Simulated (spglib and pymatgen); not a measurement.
# LiCr(SiO$_{3}$)$_{2}$: a form to analyse

Space group P2₁/c (No. 14); a = 9.313 Å, b = 8.738 Å, c = 5.332 Å, α = γ = 90.00°, β = 102.20°

```json
[
 {"atom": "Li", "site": "4e", "symmetry": "1", "x": "0.2521", "y": "0.0082", "z": "0.4897"},
 {"atom": "Cr", "site": "4e", "symmetry": "1", "x": "0.7503", "y": "0.1563", "z": "0.0136"},
 {"atom": "Si", "site": "4e", "symmetry": "1", "x": "0.4506", "y": "0.1599", "z": "0.2241"},
 {"atom": "Si", "site": "4e", "symmetry": "1", "x": "0.0494", "y": "0.3404", "z": "0.2962"},
 {"atom": "O", "site": "4e", "symmetry": "1", "x": "0.3916", "y": "0.2325", "z": "0.4699"},
 {"atom": "O", "site": "4e", "symmetry": "1", "x": "0.6333", "y": "0.1664", "z": "0.2947"},
 {"atom": "O", "site": "4e", "symmetry": "1", "x": "0.1338", "y": "0.8356", "z": "0.2703"},
 {"atom": "O", "site": "4e", "symmetry": "1", "x": "0.6177", "y": "0.4904", "z": "0.3050"},
 {"atom": "O", "site": "4e", "symmetry": "1", "x": "0.1047", "y": "0.2277", "z": "0.0878"},
 {"atom": "O", "site": "4e", "symmetry": "1", "x": "0.1232", "y": "0.5052", "z": "0.2713"}
]
```

Q: List the spots of the zero-order Laue zone for the beam along [111].

A: one of each Friedel pair, out to 0.61 1/Å (kinematic intensities, thin crystal, no double diffraction; above 0.5 % of the strongest):

| hkl | g (1/Å) | d (Å) | I (%) |
|---|---|---|---|
| 1 -1 0 | 0.159 | 6.304 | 6.0 |
| 0 1 -1 | 0.223 | 4.476 | 7.2 |
| 2 -1 -1 | 0.284 | 3.527 | 17 |
| 2 -2 0 | 0.317 | 3.152 | 4.8 |
| 1 -2 1 | 0.332 | 3.013 | 100 |
| 1 1 -2 | 0.393 | 2.543 | 1.9 |
| 2 0 -2 | 0.400 | 2.501 | 91 |
| 3 -2 -1 | 0.414 | 2.418 | 28 |
| 0 2 -2 | 0.447 | 2.238 | 3.3 |
| 3 -1 -2 | 0.464 | 2.154 | 27 |
| 2 -3 1 | 0.470 | 2.128 | 31 |
| 3 -3 0 | 0.476 | 2.101 | 2.4 |
| 1 -3 2 | 0.543 | 1.841 | 5.9 |
| 4 -3 -1 | 0.559 | 1.790 | 0.9 |
| 4 -2 -2 | 0.567 | 1.764 | 3.7 |
| 1 2 -3 | 0.607 | 1.646 | 44 |

Coordinates from mp-510529 of the Materials Project (computed, not measured). Worked out with spglib and pymatgen to 0.01 Å.
